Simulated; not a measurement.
Zn3As2: one structure

An unreduced description of a crystal follows.

```xyz
5
Lattice="-4.0317 0.0000 6.7354 4.0317 0.0000 0.0000 -6.0476 3.4916 6.7354" Properties=species:S:1:pos:R:3 pbc="T T T"
As    -0.1529     0.4932     4.9058
As    -4.1846     2.8209     8.5865
Zn    -2.1687     1.6571     3.3784
Zn    -4.1847     0.4932     7.5362
Zn    -4.1846     2.8209     5.9560
```

Q: What is the symmetry of this crystal? Give space group, standard cell and sites.

A: Trigonal, point group -3m, Pearson symbol hP5; the primitive cell holds 5 atoms. Sites, in one of the equivalent choices of origin:

Space group P-3m1 (No. 164); a = b = 4.032 Å, c = 6.735 Å, α = β = 90.00°, γ = 120.00°

| atom | site | symmetry | x | y | z |
|---|---|---|---|---|---|
| As | 2d | 3m. | 0.3333 | 0.6667 | 0.2268 |
| Zn | 1a | -3m. | 0.0000 | 0.0000 | 0.0000 |
| Zn | 2d | 3m. | 0.6667 | 0.3333 | 0.3827 |

The structure was relaxed: PBE, not spin-polarised, no dispersion term. These elements were put into this structure type; it need not be a real phase. By spglib and pymatgen, symprec 0.01 Å.
